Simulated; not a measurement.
Output of an unnamed-code run (abridged):

```
WARN basis.ecutwfc = 420 eV, the default
WARN dft: RAYON_NUM_THREADS=1 ignored (pool sized by the plan → 1); use --threads N
Pseudopotentials: kind: paw
Pseudopotential: Si, paw, valence charge 4
Pseudopotential: Mo, paw, valence charge 14
Crystal: 3 atoms, lattice volume = 39.816 Å³
Basis set: ecut = 420 eV, 769 PW (Γ), exchange–correlation on 64×64×64 points (8 copies of the dense FFT grid, shifted against one another)
Bands: 15, of which v1, the nominal top of the filled ones, is band 11 counted from 1 (10 counted from 0)
Symmetry: 16 space group operations
Space group: I4/mmm (ITA 139), of the structure as read, at distance tolerance 3.4e-5 Å
k-points: 102 of 1000
Initial density: superposition of atomic densities (chi_scale 0.1, normalization cell, long waves kept (reshape's long-wave potential 0.00 eV rms))
Initial wavefunctions: pseudopotential atomic-orbital guess
Eigensolver: davidson
Functional: x = pbe(κ = 0.804, μ = 0.2195149727645171), c = pbe(β = 0.06672455060314922)
SCF iter   1: F=—  HF=-6230.346969 eV  |F-HF|=—  |Δ(HF+E_count)|=         —  Δρ=9.25e-2  dr2=5.17e0  ethr=3.10e-3  ⟨swp⟩=5.6  Hψ=8940  notcnv=0
all-band conjugate gradients solve this SCF's bands
preconditioner: auto → Kerker (q_TF=auto, 2.471 Å⁻¹)
SCF iter   2: F=—  HF=-6229.199022 eV  |F-HF|=—  |Δ(HF+E_count)|=    1.15e0  Δρ=3.12e-2  dr2=2.83e-1  ethr=3.10e-3  ⟨swp⟩=2.5  Hψ=3830  notcnv=0  defer=4
SCF iter   3: F=—  HF=-6229.157162 eV  |F-HF|=—  |Δ(HF+E_count)|=   4.19e-2  Δρ=1.51e-2  dr2=6.46e-2  ethr=1.29e-3  ⟨swp⟩=2.2  Hψ=2262  notcnv=0  defer=4
SCF iter   4: F=—  HF=-6229.146990 eV  |F-HF|=—  |Δ(HF+E_count)|=   1.02e-2  Δρ=2.52e-3  dr2=2.66e-3  ethr=2.94e-4  ⟨swp⟩=2.7  Hψ=2495  notcnv=0  defer=4
SCF iter   5: F=—  HF=-6229.146329 eV  |F-HF|=—  |Δ(HF+E_count)|=   6.60e-4  Δρ=3.36e-4  dr2=7.92e-5  ethr=1.21e-5  ⟨swp⟩=2.8  Hψ=2506  notcnv=0  defer=4
SCF iter   6: F=—  HF=-6229.146325 eV  |F-HF|=—  |Δ(HF+E_count)|=   4.14e-6  Δρ=3.20e-5  dr2=5.31e-7  ethr=3.60e-7  ⟨swp⟩=2.2  Hψ=1962  notcnv=0  defer=4
SCF iter   7: F=-6229.146325 eV  HF=-6229.146325 eV  |F-HF|=8.85e-9  |Δ(HF+E_count)|=   7.51e-8  Δρ=5.87e-6  dr2=1.66e-8  ethr=4.55e-10  ⟨swp⟩=5.9  Hψ=7216  notcnv=0
SCF 1 converged in 7 iterations: F = -6229.146325 eV  dr2 = 1.66e-8
SCF converged after 7 iterations
Free energy (F): -6229.146325 eV
Harris-Foulkes:  -6229.146325 eV  (|F-HF|=8.85e-9)
Internal energy: -6229.144862 eV  (E = F + TS)
E sigma→0 (E₀):  -6229.145594 eV
Entropy (-TS):   -0.001463 eV (-0.488 meV/atom)
Fermi energy:    16.099839 eV
--- Per-component energies (eV) ---
  E_band       = -43.089238
  E_kinetic    = 513.224078
  E_local      = -1122.337226  (includes V_loc(G=0)·N_el)
  E_nonlocal   = 192.635463
  E_hartree    = 429.058100
  E_xc         = -293.741086
  E_vxc        = -321.546081  (∫ρ·V_xc dr)
  E_paw        = -4235.175403  (= ΣΔE_a)
  E_vpaw       = -163.178146  (= ΣTr[D̂ρ^β])
  E_aug_tail   = 0.000121  (compensation charges beyond the density's cutoff)
  E_ewald      = -1712.808911
  E_smearing   = -0.001463  (= −TS)
  E_closure    = -0.000000  (closes the sum)
  Σ components = -6229.146325   (vs F -6229.146325, Δ=0.00e0)
--- Forces (eV/Å), atoms counted from 1 ---
  atom   1  Si    -0.00000000    -0.00000000     0.01311443
  atom   2  Si     0.00000000    -0.00000000    -0.01311443
  atom   3  Mo     0.00000000     0.00000000     0.00000000
  max |Σ_I F_I| component: 1.04e-16 eV/Å
--- Stress (GPa, compression-positive) ---
        4.776703      -0.000000      -0.000000
       -0.000000       4.776703       0.000000
        0.000000       0.000000       5.529944
  P = ⅓ Tr σ = 5.0278 GPa (50.278 kbar)
  The stress holds the Pulay correction. Without it, at fixed plane waves, as pw.x and ABINIT print it: P = 5.0045 GPa
--- Band table (eV; the first three rows and the last of 102) ---
  k-point 0: bands = ["-44.5515", "-18.7079", "-18.6223", "-18.6223", "2.6497", "9.7033", "12.7730", "13.0602", "13.4960", "13.4960", "16.5202", "19.3125", "19.3554", "19.6903", "19.6903"]
  k-point 1: bands = ["-44.5478", "-18.7029", "-18.6472", "-18.6437", "2.9601", "9.9734", "11.9217", "12.7759", "13.1500", "14.4224", "15.4503", "18.6399", "19.4962", "19.7787", "19.8311"]
  k-point 2: bands = ["-44.5384", "-18.7089", "-18.6993", "-18.6902", "3.8440", "10.5247", "11.1648", "11.4766", "13.4445", "13.7644", "14.8007", "18.6184", "19.5789", "19.9375", "19.9707"]
  k-point 101: bands = ["-44.5509", "-18.7338", "-18.6242", "-18.6242", "4.5679", "5.9926", "12.5742", "13.9334", "15.5671", "15.5671", "15.6598", "15.6598", "16.6580", "20.9530", "21.4090"]
```

The structure:

```xyz
3
Lattice="-1.5967 1.5967 3.9046 1.5967 -1.5967 3.9046 1.5967 1.5967 -3.9046" Properties=species:S:1:pos:R:3 pbc="T T T"
Si     0.0000     0.0000     5.1931
Si     0.0000     0.0000     2.6161
Mo     0.0000     0.0000     0.0000
```

Q: Write an input that gives this output.

A: Other spellings and defaults could give the same log, and not every line can be read from it. The input that was run (DFT, PBE, plane waves, PAW files):

Input for the unnamed code:
```yaml
crystal:
  lattice:
    - [-1.596654, 1.596654, 3.904590]
    - [1.596654, -1.596654, 3.904590]
    - [1.596654, 1.596654, -3.904590]
  atoms:
    - { symbol: Si, position: [0.665000, 0.665000, 0.000000] }
    - { symbol: Si, position: [0.335000, 0.335000, 0.000000] }
    - { symbol: Mo, position: [0.000000, 0.000000, 0.000000] }
kpoints:
  mp_grid: { grid: [10, 10, 10] }
hamiltonian:
  xc: pbe
  pseudopotentials: { paw: { folder: ./paw }, kind: paw }
scf:
  occupations: { method: gaussian, width: 0.1 eV }
output:
  forces: true
  eigenvalues: true
  stress: true
```

The starting cell has typed, rounded lattice constants, without a prior relaxation at this level. Its lattice was rescaled by a random factor within 2.5 % of one. Spin polarisation is off. With a pressure of about 5 GPa the cell is away from its equilibrium volume at this level. The unnamed code's pressure includes its estimate of the finite-basis (Pulay) stress.

The unnamed code is a first-principles code.
